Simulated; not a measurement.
The program is run on HfMo2 (P1, 3 atoms in the cell), and the run fails. The aim is a self-consistent single point with DFT, LDA (PW92), plane waves, default PAW files made with PBE.

Cell that was meant: a = 5.0348 Å, b = 5.0348 Å, c = 5.0348 Å, α = 138.56°, β = 138.56°, γ = 60.04°.

Part of the input:

Input for the program:
```yaml
    - { symbol: Hf, position_ang: [0.01619931, -0.01835091, -0.03752112] }
    - { symbol: Mo, position_ang: [-0.03196581, 0.02016053, 2.93762017] }
    - { symbol: Mo, position_ang: [0.01576472, -0.00180784, 5.81865131] }
basis:
  ecutwfc: 40
kpoints:
  mp_grid: { grid: [8, 8, 10], shift: [0.5, 0.5, 0.5] }
hamiltonian:
```

Output, abridged:

```
Error: inconsistent input (basis.ecutwfc, kpoints): the smallest per-k basis holds n_pw = 25 plane waves (k-point 275, counted from 0 among those solved) but the deck needs at least 28 band(s) per channel, and no run solves more bands than the smallest per-k basis has plane waves; raise basis.ecutwfc until the smallest per-k basis, which caps the automatic band count, holds at least 28 plane waves
```

Q: From the messages shown, name the fault and mend the input.

A: The fault is this: a cutoff meant in Ry typed as a bare number, read as eV; here the program stops on it instead of giving results. To fix it, convert the value to the unit that the key expects. The program stopped before any SCF iteration.

The sound input it was made from differs as follows (other fixes are possible):
```diff
-basis:
-  ecutwfc: 40
```

With that input, the run converged in 7 iterations: free energy E − TS (on the zero of these files) -25161.6299 eV; Fermi level (on the code's own zero) 19.12 eV; pressure -16.86 GPa; largest force (vector length) 1.080 eV/Å (DFT, LDA (PW92), plane waves, default PAW files made with PBE).

On the sound input: the starting cell was generated: these elements placed on a structure prototype, without a prior relaxation; it need not be a known phase or ordering of this composition. Its atoms were displaced at random. Spin polarisation is off. With a pressure of about -17 GPa the cell is away from its equilibrium volume at this level. Forces in this geometry exceed 1 eV/Å. The program's pressure includes its estimate of the finite-basis (Pulay) stress.
